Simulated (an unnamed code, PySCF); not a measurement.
This unnamed-code input computes a B3LYP/def2-TZVPD energy:

Input for the unnamed code:
```yaml
crystal:
  periodic: [false, false, false]
  atoms:
    - {symbol: B, position_ang: [-0.00000000, -0.00000000, -0.81583074]}
    - {symbol: N, position_ang: [0.00000000, 0.00000000, 0.38359461]}
    - {symbol: H, position_ang: [0.00000000, 0.00000000, 1.39399142]}
basis:
  gaussian:
    orbitals: def2-TZVPD
hamiltonian:
  xc: {name: B3LYP}
total_charge: 1
output: {forces: true}
```

Write an input for the same energy in PySCF and say what it gives.


```python
from pyscf import gto, scf, dft

mol = gto.M(
    atom='''
    B    -0.00000000   -0.00000000   -0.81583074
    N     0.00000000    0.00000000    0.38359461
    H     0.00000000    0.00000000    1.39399142
    ''',
    basis='def2-tzvpd',
    charge=1,
    spin=0,
    verbose=4,
)

mf = dft.RKS(mol, xc='b3lyp').density_fit(auxbasis='def2-universal-jkfit')
mf.grids.level = 3
mf.conv_tol = 1e-9
mf.max_cycle = 100
mf.max_memory = 1500
mf.kernel()
if not mf.converged:
    mf = mf.newton()
    mf.kernel(mf.make_rdm1())
mf.analyze()
```
It gives -79.71487 Eh, and the unnamed code -79.71486 Eh, a difference of 0.01 mEh.

It need not be the lowest isomer of its formula.
